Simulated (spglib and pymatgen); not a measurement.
Space group F-43m (No. 216); a = 6.930 Å, b = 6.930 Å, c = 6.930 Å, α = 90.00°, β = 90.00°, γ = 90.00°

```
atom  site  symmetry       x       y       z
----  ----  --------  ------  ------  ------
Zr      4d      -43m  0.7500  0.7500  0.7500
Cu     16e       .3m  0.3745  0.3745  0.3745
Ag      4a      -43m  0.0000  0.0000  0.0000
```

List all atoms of the conventional cell.

24 atoms, in fractional coordinates:

```csv
atom,x,y,z
Zr,0.2500,0.2500,0.7500
Zr,0.2500,0.7500,0.2500
Zr,0.7500,0.2500,0.2500
Zr,0.7500,0.7500,0.7500
Cu,0.1255,0.1255,0.3745
Cu,0.1255,0.3745,0.1255
Cu,0.1255,0.6255,0.8745
Cu,0.1255,0.8745,0.6255
Cu,0.3745,0.1255,0.1255
Cu,0.3745,0.3745,0.3745
Cu,0.3745,0.6255,0.6255
Cu,0.3745,0.8745,0.8745
Cu,0.6255,0.1255,0.8745
Cu,0.6255,0.3745,0.6255
Cu,0.6255,0.6255,0.3745
Cu,0.6255,0.8745,0.1255
Cu,0.8745,0.1255,0.6255
Cu,0.8745,0.3745,0.8745
Cu,0.8745,0.6255,0.1255
Cu,0.8745,0.8745,0.3745
Ag,0.0000,0.0000,0.0000
Ag,0.0000,0.5000,0.5000
Ag,0.5000,0.0000,0.5000
Ag,0.5000,0.5000,0.0000
```

Structure: Materials Project mp-1070869, relaxed with DFT. Worked out with spglib and pymatgen to 0.01 Å.
